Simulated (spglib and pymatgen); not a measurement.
Space group P-1 (No. 2); a = 7.188 Å, b = 7.889 Å, c = 7.956 Å, α = 81.68°, β = 63.43°, γ = 76.89°

```
atom  site  symmetry       x       y       z
----  ----  --------  ------  ------  ------
Na      2i         1  0.5137  0.1488  0.6454
Na      2i         1  0.0084  0.1675  0.6517
H       2i         1  0.4683  0.7749  0.0027
P       2i         1  0.1789  0.5492  0.6298
P       2i         1  0.7783  0.2055  0.1593
P       2i         1  0.1858  0.2036  0.1573
O       2i         1  0.7248  0.3966  0.2373
O       2i         1  0.0382  0.1658  0.0684
O       2i         1  0.0782  0.3949  0.2344
O       2i         1  0.2339  0.6658  0.4557
O       2i         1  0.2267  0.3558  0.6260
O       2i         1  0.2734  0.7754  0.0070
O       2i         1  0.6960  0.0712  0.3140
O       2i         1  0.6077  0.7790  0.0203
O       2i         1  0.2002  0.0713  0.3072
```

Q: Do the factor-group analysis of the Γ-point phonons.

A: Point group -1, 30 atoms in the primitive cell, 90 modes. Γ = 45Ag + 45Au. Acoustic: 3Au. IR active: 42Au. Raman active: 45Ag. Silent: none. (Labels as in phonopy's character tables, standard setting.)

Q: Can this crystal be polar, piezoelectric or chiral, and how many independent tensor components has it?

A: 
- Point group: -1
- Centre of inversion: yes
- Chiral (Sohncke) group: no
- Spontaneous polarisation: forbidden
- Dielectric tensor: 6 independent; non-zero ε11, ε22, ε33, ε23, ε13, ε12
- Piezoelectric tensor: all zero
- Elastic tensor: 21 independent; non-zero C11, C12, C13, C14, C15, C16, C22, C23, C24, C25, C26, C33, C34, C35, C36, C44, C45, C46, C55, C56, C66

(Cartesian frame: a along x, b in the xy plane; Voigt indices.)

The structure is the DFT-relaxed one (GGA, GGA+U or r2SCAN) of Materials Project entry mp-1193174. (spglib and pymatgen; tolerance 0.01 Å.)
